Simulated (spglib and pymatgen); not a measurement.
## SbSI structure problem

```cif
data_I4S4Sb4
_chemical_formula_sum 'Sb4 S4 I4'
_space_group_name_H-M_alt 'Pna21'
_space_group_IT_number 33
_space_group_name_Hall 'P 2c -2n'
_cell_length_a 9.15055
_cell_length_b 10.70290
_cell_length_c 4.14322
_cell_angle_alpha 90.000
_cell_angle_beta 90.000
_cell_angle_gamma 90.000
loop_
_space_group_symop_operation_xyz
  'x, y, z'
  '-x, -y, z+1/2'
  '-x+1/2, y+1/2, z+1/2'
  'x+1/2, -y+1/2, z'
loop_
_atom_site_label
_atom_site_type_symbol
_atom_site_symmetry_multiplicity
_atom_site_Wyckoff_symbol
_atom_site_fract_x
_atom_site_fract_y
_atom_site_fract_z
_atom_site_occupancy
Sb1 Sb 4 a 0.10438 0.12218 0.28102 1
S1 S 4 a 0.35002 0.45980 0.26733 1
I1 I 4 a 0.00985 0.68223 0.26096 1
```

Q: Which lines does a powder of this crystal give with Mo Kα radiation (λ = 0.71073 Å)?

A: Simulated powder pattern, Mo Kα, λ = 0.71073 Å (kinematic, ideal powder, no thermal factors, no anomalous dispersion; the 30 strongest lines at most, above 1 %, up to 2θ = 45°):

```json
[
 {"2θ (°)": "5.86", "I/Imax (%)": "12", "hkl": "(110)"},
 {"2θ (°)": "8.82", "I/Imax (%)": "14", "hkl": "(120)"},
 {"2θ (°)": "8.91", "I/Imax (%)": "34", "hkl": "(200)"},
 {"2θ (°)": "9.69", "I/Imax (%)": "9.2", "hkl": "(210)"},
 {"2θ (°)": "11.73", "I/Imax (%)": "14", "hkl": "(220)"},
 {"2θ (°)": "12.27", "I/Imax (%)": "7.6", "hkl": "(130)"},
 {"2θ (°)": "13.23", "I/Imax (%)": "100", "hkl": "(121)"},
 {"2θ (°)": "13.29", "I/Imax (%)": "12", "hkl": "(201)"},
 {"2θ (°)": "13.83", "I/Imax (%)": "20", "hkl": "(211)"},
 {"2θ (°)": "13.92", "I/Imax (%)": "15", "hkl": "(310)"},
 {"2θ (°)": "15.11", "I/Imax (%)": "20", "hkl": "(031)"},
 {"2θ (°)": "15.26", "I/Imax (%)": "6.3", "hkl": "(040)"},
 {"2θ (°)": "15.41", "I/Imax (%)": "13", "hkl": "(320)"},
 {"2θ (°)": "15.76", "I/Imax (%)": "6.1", "hkl": "(131)"},
 {"2θ (°)": "17.63", "I/Imax (%)": "9.6", "hkl": "(330)"},
 {"2θ (°)": "18.74", "I/Imax (%)": "10", "hkl": "(141)"},
 {"2θ (°)": "19.63", "I/Imax (%)": "13", "hkl": "(150)"},
 {"2θ (°)": "19.75", "I/Imax (%)": "17", "hkl": "(002)"},
 {"2θ (°)": "20.29", "I/Imax (%)": "15", "hkl": "(241)"},
 {"2θ (°)": "20.80", "I/Imax (%)": "27", "hkl": "(411)"},
 {"2θ (°)": "21.71", "I/Imax (%)": "7.1", "hkl": "(202)"},
 {"2θ (°)": "22.65", "I/Imax (%)": "13", "hkl": "(341)"},
 {"2θ (°)": "24.25", "I/Imax (%)": "6.2", "hkl": "(312)"},
 {"2θ (°)": "25.15", "I/Imax (%)": "6.8", "hkl": "(322)"},
 {"2θ (°)": "25.21", "I/Imax (%)": "8.3", "hkl": "(530)"},
 {"2θ (°)": "27.99", "I/Imax (%)": "9.6", "hkl": "(152)"},
 {"2θ (°)": "29.02", "I/Imax (%)": "7.2", "hkl": "(611)"},
 {"2θ (°)": "30.10", "I/Imax (%)": "6.3", "hkl": "(271)"},
 {"2θ (°)": "31.16", "I/Imax (%)": "8.7", "hkl": "(123)"},
 {"2θ (°)": "32.23", "I/Imax (%)": "7.7", "hkl": "(532)"}
]
```

The structure is the DFT-relaxed one (GGA, GGA+U or r2SCAN) of Materials Project entry mp-1095595. Worked out with spglib and pymatgen to 0.01 Å.
